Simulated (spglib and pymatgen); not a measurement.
# K2GdCl5: a form to analyse

An unreduced description of a crystal follows.

```
CELL_PARAMETERS angstrom
     12.69467     8.61420     0.00000
     12.69467     0.00000     7.95394
    -12.69467    -8.61420    -7.95394
ATOMIC_POSITIONS crystal
  Cl 0.89925 0.05447 0.07601
  Cl 0.71259 0.86310 0.59620
  Cl 0.86425 0.01476 0.24786
  Cl 0.71259 0.44940 0.18250
  Cl 0.19185 0.51476 0.57546
  Cl 0.99302 0.43425 0.16978
  Cl 0.25447 0.40969 0.93123
  Cl 0.00519 0.90969 0.68195
  Cl 0.64997 0.55447 0.82673
  Cl 0.38117 0.74170 0.05793
  Cl 0.58868 0.02991 0.26544
  Cl 0.91142 0.52991 0.58818
  Cl 0.86425 0.60106 0.83416
  Cl 0.19185 0.10106 0.16176
  Cl 0.52327 0.22246 0.70003
  Cl 0.31576 0.93425 0.49252
  Cl 0.36193 0.72246 0.53869
  Cl 0.04019 0.94940 0.51010
  Cl 0.54251 0.24170 0.21927
  Cl 0.04019 0.36310 0.92380
  Gd 0.02237 0.72703 0.19913
  Gd 0.88207 0.23713 0.55883
  Gd 0.87197 0.22703 0.04873
  Gd 0.03247 0.73713 0.70923
  K  0.57158 0.15812 0.00246
  K  0.33286 0.31428 0.26374
  K  0.67670 0.14988 0.59934
  K  0.67670 0.65812 0.10758
  K  0.22774 0.81428 0.15862
  K  0.57158 0.64988 0.49422
  K  0.22774 0.30604 0.65038
  K  0.33286 0.80604 0.75550
```

Problem. What is the symmetry of this crystal? Give space group, standard cell and sites.

Solution. Orthorhombic, point group mmm, Pearson symbol oP32; the primitive cell holds 32 atoms. Sites, in one of the equivalent choices of origin:

Space group Pnma (No. 62); a = 12.6947 Å, b = 8.6142 Å, c = 7.9539 Å, α = β = γ = 90.00°

```
atom  site  symmetry       x       y       z
----  ----  --------  ------  ------  ------
K       8d         1  0.1719  0.0041  0.9474
Gd      4c       .m.  0.0050  0.2500  0.4248
Cl      4c       .m.  0.1776  0.2500  0.6246
Cl      8d         1  0.0758  0.5431  0.3362
Cl      4c       .m.  0.0096  0.2500  0.0807
Cl      4c       .m.  0.2978  0.2500  0.1614
```

Structure: Materials Project mp-1212034, relaxed with DFT. (spglib and pymatgen; tolerance 0.01 Å.)
